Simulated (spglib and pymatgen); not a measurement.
```
CELL_PARAMETERS angstrom
      0.00000     3.80058     3.80058
      3.80058     0.00000     3.80058
      3.80058     3.80058     0.00000
ATOMIC_POSITIONS crystal
  La 0.00000 0.00000 0.00000
  Ce 0.25000 0.25000 0.25000
  Ru 0.12557 0.62481 0.62481
  Ru 0.62481 0.12557 0.62481
  Ru 0.62481 0.62481 0.12557
  Ru 0.62481 0.62481 0.62481
```

**Question.** Compute the reciprocal basis b1, b2, b3 (a_i·b_j = 2π δ_ij).

**Answer.** rows in 1/Å:
```
-0.8266   0.8266   0.8266
 0.8266  -0.8266   0.8266
 0.8266   0.8266  -0.8266
```

Zone volume 2.259 Å⁻³.

**Question.** How many irreducible k-points remain of a Γ-centred 10×10×10 mesh, with time reversal?

**Answer.** 47 of 1000.

Coordinates from mp-1222913 of the Materials Project (computed, not measured). (spglib and pymatgen; tolerance 0.01 Å.)
